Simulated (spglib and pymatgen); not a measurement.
Simulated powder pattern, Fe Kα, λ = 1.93735 Å (kinematic, ideal powder, no thermal factors, no anomalous dispersion; the 14 strongest lines at most, above 1 %, up to 2θ = 90°):

```
2θ (°)  I/Imax (%)
------  ----------
33.49           44
36.62           18
38.57          100
42.24           50
42.55           15
46.18           13
47.30           21
52.36           25
52.40           25
60.57           15
63.60           15
63.63           15
77.24           17
86.86           13
```

Problem. Which structure gives this pattern?
A) TePb, Fm-3m (No. 225), a = b = c = 6.5418 Å, α = β = γ = 90.00°
B) BeTe, F-43m (No. 216), a = b = c = 5.6629 Å, α = β = γ = 90.00°
C) NdTe3, Cmcm (No. 63), a = 4.3881 Å, b = 26.8987 Å, c = 4.3911 Å, α = β = γ = 90.00°
D) SnTe, Fm-3m (No. 225), a = b = c = 6.3716 Å, α = β = γ = 90.00°

Solution. C, NdTe3, Cmcm (No. 63), a = 4.3881 Å, b = 26.8987 Å, c = 4.3911 Å, α = β = γ = 90.00°

Other candidates: TePb, DFT-relaxed, Materials Project mp-19717; BeTe, DFT-relaxed, Materials Project mp-252; SnTe, DFT-relaxed, Materials Project mp-1883.

Structure: Materials Project mp-740, relaxed with DFT. Worked out with spglib and pymatgen to 0.01 Å.
